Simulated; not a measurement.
A geometry optimisation was started from the structure below. [Al(Me)2(OSiH3)]+, reference geometry (rough parent molecule geometry).

```xyz
14

Al     0.0954     0.4994     0.2844
C      1.6203     1.6581    -0.2751
H      2.5876     1.1944    -0.0558
H      1.6075     2.6236     0.2369
H      1.6130     1.8549    -1.3507
C     -1.1527     0.7774     1.8170
H     -1.7976    -0.0951     1.9593
H     -1.8071     1.6404     1.6727
H     -0.6250     0.9513     2.7588
O     -0.1706    -0.8956    -0.6243
Si    -0.4375    -2.2759    -1.4422
H     -1.6797    -2.8560    -0.9256
H      0.7067    -3.1545    -1.1990
H     -0.5603    -1.9223    -2.8566
```
Charge +1, spin multiplicity 2.

Level of theory: PBE0/def2-TZVP, unrestricted.

After 28 energy evaluations the energy has fallen by 9.01 kcal/mol and the intended bonds are there, in a shape that is trigonal planar. The end point (C1): very flat minimum (lowest mode 7i cm⁻¹; its symmetry is not resolved).

Final distances Al1–C2 2.090 Å, Al1–C6 1.986 Å, Al1–O10 1.635 Å; angles at Al1 106, 119, 135°.

At the end point <S²> = 0.76. Bonds are judged by distance (1.2 times the sum of covalent radii, 1.32 for bridging hydrogen, 1.5 where pieces are held stiffly; atoms across a flat four-ring of two O, N, S or halogen bridges, and doubly bridged s-block atoms, are not joined).
